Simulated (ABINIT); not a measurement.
Worked example: self-consistent single point of Li₃N (P6/mmm, 4 atoms in the cell) in ABINIT.

Level of theory: PBE, PAW (JTH v2.0 PBE PAW) (plane waves; ABINIT).

The change in words: lattice scaled by 0.98. Reference geometry:
```
CELL_PARAMETERS angstrom
      3.57255     0.00000     0.00000
     -1.78628     3.09392     0.00000
      0.00000     0.00000     3.81494
ATOMIC_POSITIONS crystal
  Li 0.00000 0.00000 0.50000
  Li 0.33333 0.66667 0.00000
  Li 0.66667 0.33333 0.00000
  N  0.00000 0.00000 0.00000
```

Reference input (self-consistent single point, DFT, PBE, plane waves, PAW (JTH v2.0 PBE PAW)): pseudos = [Li.GGA_PBE-JTH.xml, N.GGA_PBE-JTH.xml]; ecut = 26 Ha; pawecutdg = 52 Ha; pawxcdev = 0; occopt = 1; ngkpt = 6 6 5; nshiftk = 1; shiftk = 0 0 0; potentials = JTH v2.0 PBE PAW; nband = 10; kptopt = 1; nstep = 100. This run's input differs from it in these lines:

```diff
@@ -5,5 +5,5 @@
 rprim
-         3.5725499675    0.0000000075    0.0000000000
-        -1.7862749903    3.0939190244    0.0000000000
-         0.0000000000    0.0000000000    3.8149370000
+         3.5010991875    0.0000002065    0.0000000000
+        -1.7505497726    3.0320407343    0.0000000000
+         0.0000000000    0.0000000000    3.7386380000
 natom 4
@@ -13,5 +13,5 @@
 xcart
-         0.0000000000    0.0000000000    1.9074685000
-        -0.0000000044    2.0626126854    0.0000000000
-         1.7862749816    1.0313063465    0.0000000000
+         0.0000000000    0.0000000000    1.8693190000
+        -0.0000001192    2.0213605584    0.0000000000
+         1.7505495342    1.0106803824    0.0000000000
          0.0000000000    0.0000000000    0.0000000000
```

Log, with long lists cut:

```
--- !BeginCycle
solver: {iscf: 17, nstep: 100, nline: 4, wfoptalg: 10, }
tolerances: {tolvrs: 1.00E-12, }
...

     iter   Etot(hartree)      deltaE(h)  residm     nres2
 ETOT  1  -32.668135945986    -3.267E+01 1.046E+00 3.467E+01
 ETOT  2  -32.678582886904    -1.045E-02 1.374E-02 2.404E+01
 ETOT  3  -32.648074402065     3.051E-02 5.484E-03 1.164E+00
 ETOT  4  -32.647194087254     8.803E-04 1.495E-03 3.576E-01
 ETOT  5  -32.646762438030     4.316E-04 3.335E-04 1.006E-02
   [... 5 lines left out ...]
 ETOT 11  -32.646773022202     4.396E-11 1.140E-05 3.152E-10
 ETOT 12  -32.646773022202     1.279E-13 9.682E-06 1.199E-10
 ETOT 13  -32.646773022202    -2.061E-13 8.048E-06 3.359E-11
 ETOT 14  -32.646773022202     2.771E-13 8.282E-06 2.334E-13
 At SCF step   14       nres2   =  2.33E-13 < tolvrs=  1.00E-12 =>converged.

 Cartesian components of stress tensor (hartree/bohr^3)
  sigma(1 1)= -2.50995573E-04  sigma(3 2)=  0.00000000E+00
  sigma(2 2)= -2.50995573E-04  sigma(3 1)=  0.00000000E+00
  sigma(3 3)= -2.18286599E-04  sigma(2 1)=  1.92446389E-14

 ----iterations are completed or convergence reached----

 reduced coordinates (array xred) for    4 atoms
       0.000000000000      0.000000000000      0.500000000000
       0.333333333333      0.666666666667      0.000000000000
       0.666666666667      0.333333333333      0.000000000000
       0.000000000000      0.000000000000      0.000000000000
 cartesian forces (eV/Angstrom) at end:
    1     -0.00000000000000    -0.00000000000000    -0.00000000000000
   [... lines left out ...]
 Fermi (or HOMO) energy (eV) =   0.89655   Average Vxc (eV)=  -8.65404
   [... lines left out ...]
local_psp           : -2.04676904032488E+01
total_energy        : -3.26467731134795E+01
total_energy_eV     : -8.88363874981219E+02
...

-Cartesian components of stress tensor (GPa)         [Pressure=  7.0638E+00 GPa]
- sigma(1 1)= -7.38454347E+00  sigma(3 2)=  0.00000000E+00
- sigma(2 2)= -7.38454347E+00  sigma(3 1)=  0.00000000E+00
- sigma(3 3)= -6.42221239E+00  sigma(2 1)=  5.66196730E-10

 Calculation completed.
```

The run converged in 14 iterations. Against the reference run the free energy goes up by 19.8 meV/atom, the pressure goes from 2.75 to 7.06 GPa and the gap on the mesh goes from 1.195 to 1.365 eV.

The starting cell comes from a database of computed structures (which also holds hypothetical and non-ambient phases and stackings), without a prior relaxation at this level. Its lattice was rescaled by a random factor within 2.5 % of one. For this run, on top of that: lattice scaled by 0.98. With a pressure of about 7 GPa the cell is away from its equilibrium volume at this level.
